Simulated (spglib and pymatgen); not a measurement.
Space group Pnma (No. 62); a = 13.6783 Å, b = 7.9375 Å, c = 6.5339 Å, α = 90.00°, β = 90.00°, γ = 90.00°

| atom | site | symmetry | x | y | z |
|---|---|---|---|---|---|
| Mg | 4a | -1 | 0.0000 | 0.0000 | 0.0000 |
| Mg | 4c | .m. | 0.2305 | 0.2500 | 0.5009 |
| Sn | 4c | .m. | 0.4113 | 0.2500 | 0.0807 |
| Se | 4c | .m. | 0.0925 | 0.7500 | 0.1979 |
| Se | 4c | .m. | 0.0775 | 0.2500 | 0.2441 |
| Se | 8d | 1 | 0.3307 | 0.0032 | 0.2617 |

Primitive lattice vectors (Å):
```
13.6783   0.0000   0.0000
 0.0000   7.9375   0.0000
 0.0000   0.0000   6.5339
```

**Question.** Compute the reciprocal basis b1, b2, b3 (a_i·b_j = 2π δ_ij).

**Answer.** rows in 1/Å:
```
0.4594  0.0000  0.0000
0.0000  0.7916  0.0000
0.0000  0.0000  0.9616
```

Zone volume 0.3497 Å⁻³.

**Question.** How many irreducible k-points remain of a Γ-centred 4×6×8 mesh, with time reversal?

**Answer.** 60 of 192.

The structure is the DFT-relaxed one (GGA, GGA+U or r2SCAN) of Materials Project entry mp-1194265. By spglib and pymatgen, symprec 0.01 Å.
